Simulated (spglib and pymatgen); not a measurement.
Dy$_{2}$B$_{6}$Ru structure problem

The cell below is in an arbitrary setting: basis, origin, orientation and order of atoms are not standard.

```xyz
36
Lattice="9.1360 11.4990 0.0000 9.1360 0.0000 0.0000 -9.1360 0.0000 -3.6594" Properties=species:S:1:pos:R:3 pbc="T T T"
B      7.6392     5.9327    -2.4015
B      0.7269     3.4454    -2.4015
B     -2.2040     1.1157    -2.4015
B      1.6259     6.4812    -2.4015
B     -0.1429     7.0998    -2.4015
B     -3.6493     0.1832    -2.4015
B      0.9187     1.6643    -2.4015
B      3.7865     4.5735    -2.4015
B      3.2630     9.1949    -2.4015
B      4.4251     6.2466    -2.4015
B      8.3546     8.7729    -2.4015
B     -1.3050     4.1515    -2.4015
B     11.1054    10.4702    -2.4015
B      5.2949     9.9010    -2.4015
B      4.7714     3.0234    -2.4015
B     -2.5987     2.8762    -2.4015
B      3.0712     7.4138    -2.4015
B      9.3394    10.3230    -2.4015
B     -0.4352     0.4971    -2.4015
B      2.3640     0.7317    -2.4015
B      6.5886     8.6257    -2.4015
B      6.1939     6.8652    -2.4015
B      4.1328     1.3503    -2.4015
B      2.0205     4.7207    -2.4015
Dy     2.6591     2.8119    -0.5718
Dy     9.3595     5.2623    -0.5718
Dy     5.8988     4.7851    -0.5718
Dy     7.2272    10.5346    -0.5718
Dy    13.9275     8.0841    -0.5718
Dy    10.4668     8.5614    -0.5718
Dy     8.3345     2.3346    -0.5718
Dy    12.9025    11.0118    -0.5718
Ru     7.5899     7.4931    -0.5718
Ru     5.5361     1.7436    -0.5718
Ru     0.9681     0.1038    -0.5718
Ru    12.1579     5.8533    -0.5718
```

Determine the space group and list the independent atoms.

Orthorhombic, point group mmm, Pearson symbol oP36; the primitive cell holds 36 atoms. Sites, in one of the equivalent choices of origin:

Space group Pbam (No. 55); a = 9.1361 Å, b = 11.4990 Å, c = 3.6594 Å, α = β = γ = 90.00°

```
atom  site  symmetry       x       y       z
----  ----  --------  ------  ------  ------
Dy      4g       ..m  0.1773  0.4142  0.0000
Dy      4g       ..m  0.0561  0.1273  0.0000
B       4h       ..m  0.4461  0.0674  0.5000
B       4h       ..m  0.2528  0.0802  0.5000
B       4h       ..m  0.2096  0.2333  0.5000
B       4h       ..m  0.3678  0.3144  0.5000
B       4h       ..m  0.0160  0.2871  0.5000
B       4h       ..m  0.3888  0.4693  0.5000
Ru      4g       ..m  0.3624  0.1787  0.0000
```

Structure: Materials Project mp-1198707, relaxed with DFT. Worked out with spglib and pymatgen to 0.01 Å.
